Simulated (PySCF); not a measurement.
Gas-phase reaction: 2 GeH3 + 4 O = Ge(OH)4 + GeH2

Method: PySCF energies plus ideal-gas RRHO corrections (1 bar). † marks an energy on the PBE0/def2-TZVP geometry and frequencies. CCSD(T) freezes the core. Open shells (unrestricted): GeH3 (multiplicity 2), O (multiplicity 3); the rest are closed-shell singlets. Spin-orbit splitting is ignored; it lowers the true energy and changes the entropy of O. B3LYP is the form with VWN-RPA correlation. Ge: all electrons, no relativistic terms. GeH3, Ge(OH)4, GeH2: computed as isolated molecules; such fragments, hydroxides, amides, oligomers or adducts are transient or little studied in the gas. CCSD(T) isn't extrapolated to the basis-set limit.

CCSD(T)/def2-TZVPP† gives ΔH°(298 K) = -2108 kJ.

Q: What do B3LYP/def2-TZVP†, CCSD(T)/def2-SVP†, ωB97M-V/def2-TZVP† give?

A: B3LYP/def2-TZVP†: -2102 kJ; CCSD(T)/def2-SVP†: -1947 kJ; ωB97M-V/def2-TZVP†: -2168 kJ. For scale, ΔH°(298 K) is -2108 kJ at this level, -2168 kJ at ωB97M-V/def2-TZVP†, and runs from -3626 to -1094 kJ over the 20 levels computed.
